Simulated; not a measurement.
Input: A basis named .json is the Basis Set Exchange file of that set.

Input for the program:
```yaml
crystal:
  periodic: [false, false, false]
  atoms:
    - {symbol: F, position_ang: [1.52215281, -0.02449207, 0.02666782]}
    - {symbol: Si, position_ang: [0.00000000, 0.00000000, 0.00000000]}
    - {symbol: F, position_ang: [-0.73994970, 1.33066329, -0.00835788]}
    - {symbol: F, position_ang: [-0.78220311, -1.30617122, -0.01830993]}
basis:
  gaussian:
    orbitals: cc-pwCVTZ.json
total_charge: 1
magnetization: {spin_polarized: false}
correlation: {method: ccsd_t, frozen_orbitals: {F: 0, Si: 1}}
```

**Question.** Predict the final energy.

**Answer.** -588.53853 Eh (CCSD(T,core; 1s of Na to Cl frozen)/cc-pwCVTZ). The basis has 188 functions. The run takes about 50 core-seconds (a rough figure).
